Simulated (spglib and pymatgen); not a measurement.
```cif
data_Co4Dy20Sb8
_chemical_formula_sum 'Dy20 Co4 Sb8'
_space_group_name_H-M_alt 'Pnma'
_space_group_IT_number 62
_space_group_name_Hall '-P 2ac 2n'
_cell_length_a 12.18637
_cell_length_b 8.69446
_cell_length_c 7.90391
_cell_angle_alpha 90.000
_cell_angle_beta 90.000
_cell_angle_gamma 90.000
loop_
_space_group_symop_operation_xyz
  'x, y, z'
  '-x, -y, -z'
  '-x+1/2, -y, z+1/2'
  'x+1/2, y, -z+1/2'
  'x+1/2, -y+1/2, -z+1/2'
  '-x+1/2, y+1/2, z+1/2'
  '-x, y+1/2, -z'
  'x, -y+1/2, z'
loop_
_atom_site_label
_atom_site_type_symbol
_atom_site_symmetry_multiplicity
_atom_site_Wyckoff_symbol
_atom_site_fract_x
_atom_site_fract_y
_atom_site_fract_z
_atom_site_occupancy
Dy1 Dy 4 c 0.20045 0.75000 0.15340 1
Dy2 Dy 4 c 0.00165 0.25000 0.54040 1
Dy3 Dy 4 c 0.19245 0.25000 0.12700 1
Dy4 Dy 8 d 0.43545 0.03050 0.32310 1
Co1 Co 4 c 0.00845 0.25000 0.94350 1
Sb1 Sb 8 d 0.17325 0.00640 0.43200 1
```

Problem. How many optical modes are there at Γ, of which symmetry, and which show in IR and Raman spectra?

Solution. Point group mmm, 32 atoms in the primitive cell, 96 modes. Γ = 14Ag + 10B1g + 14B2g + 10B3g + 10Au + 14B1u + 10B2u + 14B3u. Acoustic: B1u + B2u + B3u. IR active: 13B1u + 9B2u + 13B3u. Raman active: 14Ag + 10B1g + 14B2g + 10B3g. Silent: 10Au. (Labels as in phonopy's character tables, standard setting.)

The structure is the DFT-relaxed one (GGA, GGA+U or r2SCAN) of Materials Project entry mp-510593. By spglib and pymatgen, symprec 0.01 Å.
